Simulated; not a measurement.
**Input and output of a self-consistent single point for Mn3GaN (Pm-3m, 5 atoms in the cell) (unnamed code)**

Method: PBEsol, default PAW files made with PBE (plane waves; the unnamed code).

This input was run:

Input for the unnamed code:
```yaml
crystal:
  lattice:
    - [3.995230, 0.000000, 0.000000]
    - [0.000000, 3.995230, 0.000000]
    - [0.000000, 0.000000, 3.995230]
  atoms:
    - { symbol: Mn, position: [0.500000, 0.500000, 0.000000], spin: 4.0 }
    - { symbol: Mn, position: [0.000000, 0.500000, 0.500000], spin: 4.0 }
    - { symbol: Mn, position: [0.500000, 0.000000, 0.500000], spin: 4.0 }
    - { symbol: Ga, position: [0.000000, 0.000000, 0.000000] }
    - { symbol: N, position: [0.500000, 0.500000, 0.500000] }
kpoints:
  mp_grid: { grid: [7, 7, 7] }
hamiltonian:
  xc: pbesol
  pseudopotentials: { kind: paw }
magnetization:
  spin_polarized: true
scf:
  occupations: { method: gaussian, width: 0.0037 Ry }
output:
  forces: true
  eigenvalues: true
  stress: true
```

The program printed (abridged):

```
WARN basis.ecutwfc = 420 eV, the default
WARN dft: RAYON_NUM_THREADS=1 ignored (pool sized by the plan → 1); use --threads N
Pseudopotentials: kind: paw
Pseudopotential: Mn, paw, valence charge 15
Pseudopotential: Ga, paw, valence charge 13
Pseudopotential: N, paw, valence charge 5
Crystal: 5 atoms, lattice volume = 63.771 Å³
Basis set: ecut = 420 eV, 1237 PW (Γ), exchange–correlation on 54×54×54 points (8 copies of the dense FFT grid, shifted against one another)
Bands: 45, of which v1, the nominal top of the filled ones, is band 32 counted from 1 (31 counted from 0)
Symmetry: 48 space group operations
Space group: Pm-3m (ITA 221), of the structure as read, at distance tolerance 4.0e-5 Å
Magnetic group: BNS 221.92 (UNI 1594), of the structure as read, at distance tolerance 4.0e-5 Å
k-points: 20 of 343
PAW frozen core: Mn, regenerated for the run's functional, and the local potential with it
PAW frozen core: Ga, regenerated for the run's functional, and the local potential with it
PAW frozen core: N, regenerated for the run's functional, and the local potential with it
Initial density: superposition of atomic densities (chi_scale 0.1, normalization cell, long waves kept (reshape's long-wave potential 0.02 eV rms))
Starting moments: Σ|m| = 12 μB on 3 of 5 sites
Initial wavefunctions: pseudopotential atomic-orbital guess
Eigensolver: davidson
Functional: x = pbesol(κ = 0.804, μ = 0.12345679012345678), c = pbesol(β = 0.046)
iter 1 solved again at ethr=3.89e-4 eV; its pass at ethr=3.10e-3 eV (dr2=2.45e-1 eV) is discarded
SCF iter   1: F=—  HF=-15726.684421 eV  |F-HF|=—  |Δ(HF+E_count)|=         —  Δρ=6.01e-2 (↑6.01e-2 ↓5.71e-2)  dr2=2.45e-1  dr2_m=1.78e0  M=8.933 μB ∫|m|=9.455 μB  β_m=0.30  ethr=3.89e-4  ⟨swp⟩=1.5  Hψ=7979  notcnv=0
Mixer restart at iter 1: flushing history
all-band conjugate gradients solve this SCF's bands
preconditioner: auto → Kerker (q_TF=auto, 2.723 Å⁻¹)
spin=Collinear: Kerker preconditioning applied to the charge; magnetization (m = ρ↑ − ρ↓) channel mixes plain (no charge-response kernel on spin).
SCF iter   2: F=—  HF=-15727.127527 eV  |F-HF|=—  |Δ(HF+E_count)|=   4.43e-1  Δρ=4.37e-2 (↑3.74e-2 ↓4.37e-2)  dr2=2.15e-1  dr2_m=8.15e-1  M=8.928 μB ∫|m|=9.496 μB  β_m=0.62  ethr=3.88e-4  ⟨swp⟩=2.0  Hψ=2314  notcnv=0
SCF iter   3: F=—  HF=-15728.683071 eV  |F-HF|=—  |Δ(HF+E_count)|=         —  Δρ=1.56e-2 (↑1.56e-2 ↓1.42e-2)  dr2=5.50e-2  dr2_m=1.18e-1  M=8.546 μB ∫|m|=9.191 μB  β_m=0.62  ethr=3.41e-4  ⟨swp⟩=3.2  Hψ=4145  notcnv=0
   [... lines left out ...]
SCF iter   9: F=—  HF=-15728.685589 eV  |F-HF|=—  |Δ(HF+E_count)|=   1.76e-4  Δρ=7.09e-5 (↑7.09e-5 ↓6.13e-5)  dr2=7.64e-6  dr2_m=1.95e-7  M=8.480 μB ∫|m|=9.131 μB  β_m=0.86  ethr=3.57e-8  ⟨swp⟩=2.0  Hψ=2624  notcnv=0  defer=148
SCF iter  10: F=—  HF=-15728.685590 eV  |F-HF|=—  |Δ(HF+E_count)|=   6.50e-7  Δρ=4.01e-5 (↑4.01e-5 ↓2.37e-5)  dr2=1.16e-6  dr2_m=3.81e-7  M=8.480 μB ∫|m|=9.131 μB  β_m=0.81  ethr=1.21e-8  ⟨swp⟩=2.0  Hψ=2485  notcnv=0  defer=148
SCF iter  11: F=—  HF=-15728.685590 eV  |F-HF|=—  |Δ(HF+E_count)|=   2.91e-7  Δρ=8.25e-6 (↑4.01e-6 ↓8.25e-6)  dr2=9.23e-8  dr2_m=4.73e-9  M=8.480 μB ∫|m|=9.131 μB  β_m=0.90  ethr=1.84e-9  ⟨swp⟩=2.2  Hψ=2366  notcnv=0  defer=148
SCF iter  12: F=-15728.685590 eV  HF=-15728.685590 eV  |F-HF|=2.00e-9  |Δ(HF+E_count)|=   1.19e-8  Δρ=1.70e-6 (↑1.70e-6 ↓1.27e-6)  dr2=4.40e-9  dr2_m=1.90e-10  M=8.480 μB ∫|m|=9.131 μB  ethr=1.47e-10  ⟨swp⟩=6.4  Hψ=6678  notcnv=0
SCF 1 converged in 12 iterations: F = -15728.685590 eV  dr2 = 4.40e-9
Crystal: 5 atoms, lattice volume = 63.771 Å³
Initial density: read from a saved state, or passed on in memory by an earlier SCF of this step, an earlier step, the calling program or the single point that …
Starting moments: Σ|m| = 12 μB on 3 of 5 sites; this step starts from the density that it was given
Initial wavefunctions: those read from a saved state, or passed on in memory by an earlier step or the calling program
iter 1 solved again at ethr=6.98e-12 eV; its pass at ethr=1.59e-6 eV (dr2=4.40e-9 eV) is discarded
SCF iter   1: F=—  HF=-15728.685590 eV  |F-HF|=—  |Δ(HF+E_count)|=         —  Δρ=1.70e-6 (↑1.70e-6 ↓1.27e-6)  dr2=4.40e-9  dr2_m=1.90e-10  M=8.480 μB ∫|m|=9.131 μB  ethr=6.98e-12  ⟨swp⟩=1.0  Hψ=7730  notcnv=0
preconditioner: auto → Kerker (q_TF=auto, 2.723 Å⁻¹)
spin=Collinear: Kerker preconditioning applied to the charge; magnetization (m = ρ↑ − ρ↓) channel mixes plain (no charge-response kernel on spin).
SCF iter   2: F=—  HF=-15729.351117 eV  |F-HF|=—  |Δ(HF+E_count)|=   6.66e-1  Δρ=7.29e-2 (↑7.29e-2 ↓1.98e-2)  dr2=4.72e0  dr2_m=5.06e-1  M=5.256 μB ∫|m|=5.895 μB  ethr=1.59e-6  ⟨swp⟩=1.4  Hψ=9189  notcnv=0
SCF iter   3: F=—  HF=-15728.648294 eV  |F-HF|=—  |Δ(HF+E_count)|=   7.03e-1  Δρ=1.30e-2 (↑1.30e-2 ↓7.85e-3)  dr2=1.94e-2  dr2_m=6.24e-2  M=7.946 μB ∫|m|=8.611 μB  ethr=6.76e-6  ⟨swp⟩=1.0  Hψ=5689  notcnv=0
SCF iter   4: F=—  HF=-15728.685557 eV  |F-HF|=—  |Δ(HF+E_count)|=   3.73e-2  Δρ=5.80e-4 (↑5.80e-4 ↓5.20e-4)  dr2=1.15e-4  dr2_m=1.58e-4  M=8.474 μB ∫|m|=9.126 μB  ethr=1.59e-6  ⟨swp⟩=1.4  Hψ=5070  notcnv=0
SCF iter   5: F=—  HF=-15728.685590 eV  |F-HF|=—  |Δ(HF+E_count)|=   3.27e-5  Δρ=1.67e-5 (↑1.47e-5 ↓1.67e-5)  dr2=3.13e-7  dr2_m=6.26e-8  M=8.479 μB ∫|m|=9.131 μB  ethr=6.07e-7  ⟨swp⟩=1.0  Hψ=3760  notcnv=0
   [... lines left out ...]
WARN: an SCF from ferrimagnetic starting moments (4.00, -4.00, 4.00, 0.00, 0.00 Bohr magnetons, atom by atom) was not made, by what the run has read of turns …
Absolute magnetization: 9.1195 μB (∫|ρ↑−ρ↓|, with the PAW one-centre terms)
Free energy (F): -15728.685590 eV
Fermi energy:    14.422474 eV
   [... lines left out ...]
--- Stress (GPa, compression-positive) ---
      -16.820933      -0.000000       0.000000
       -0.000000     -16.820933       0.000000
        0.000000       0.000000     -16.820933
  P = ⅓ Tr σ = -16.8209 GPa (-168.209 kbar)
  The stress holds the Pulay correction. Without it, at fixed plane waves, as pw.x and ABINIT print it: P = -17.0132 GPa
--- Band table (eV; the first three rows and the last of 40) ---
  k-point 0 ↑: bands = ["-66.0583", "-66.0272", "-66.0272", "-35.0038", "-35.0038", "-35.0038", "-34.9142", "-34.9142", "-34.9142", "-34.8601", "-34.8601", "-34.8601", "-2.3343", "-0.4706", "-0.4706", "-0.4608", "-0.4608", "-0.4608", "5.6602", [...]
  k-point 1 ↑: bands = ["-66.0570", "-66.0285", "-66.0272", "-34.9998", "-34.9998", "-34.9972", "-34.9153", "-34.9153", "-34.9145", "-34.8676", "-34.8630", "-34.8630", "-2.2527", "-0.4691", "-0.4646", "-0.4606", "-0.4606", "-0.4604", "5.7623", [...]
  k-point 2 ↑: bands = ["-66.0533", "-66.0322", "-66.0271", "-34.9896", "-34.9896", "-34.9782", "-34.9189", "-34.9189", "-34.9151", "-34.8885", "-34.8697", "-34.8697", "-2.0581", "-0.4658", "-0.4602", "-0.4602", "-0.4593", "-0.4511", "5.9476", [...]
  k-point 19 ↓: bands = ["-62.9429", "-62.9412", "-62.9412", "-32.3222", "-32.0872", "-32.0872", "-31.8247", "-31.8237", "-31.8237", "-31.6986", "-31.6986", "-31.6977", "-0.9745", "-0.5080", "-0.5080", "-0.4993", "-0.4596", "-0.4596", "7.4138", [...]
```

The run converged in 17 iterations.

The starting cell comes from a database of computed structures (which also holds hypothetical and non-ambient phases and stackings), without a prior relaxation at this level. The magnetic order is the one reached from the typed start; others were not searched systematically. The program warned that, by what it read of turns of the moments, another magnetic order lies lower. With a pressure of about -17 GPa the cell is away from its equilibrium volume at this level. The unnamed code's pressure includes its estimate of the finite-basis (Pulay) stress.

Cost on one core of a shared machine: roughly 40 s.
